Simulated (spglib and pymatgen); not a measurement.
Space group I4/mmm (No. 139); a = b = 4.278 Å, c = 10.524 Å, α = β = γ = 90.00°

```json
[
 {"atom": "Yb", "site": "2a", "symmetry": "4/mmm", "x": "0.0000", "y": "0.0000", "z": "0.0000"},
 {"atom": "Si", "site": "4e", "symmetry": "4mm", "x": "0.0000", "y": "0.0000", "z": "0.3919"},
 {"atom": "Ag", "site": "4d", "symmetry": "-4m2", "x": "0.0000", "y": "0.5000", "z": "0.2500"}
]
```

### Question
Describe the stacking of atomic layers parallel to (100) and the surface mesh of an ideal cut.

### Answer
Surface mesh 4.278 Å × 10.524 Å, angle 90.0°, area 45.02 Å². The stacking repeats (up to a lateral shift) every 2.139 Å. Layers (atoms within 0.1 Å grouped), per mesh:

```csv
layer,height (Å),atoms,gap to next (Å)
1,0.00,Ag2 Si2 Yb,2.14
```

Coordinates from mp-10668 of the Materials Project (computed, not measured). By spglib and pymatgen, symprec 0.01 Å.
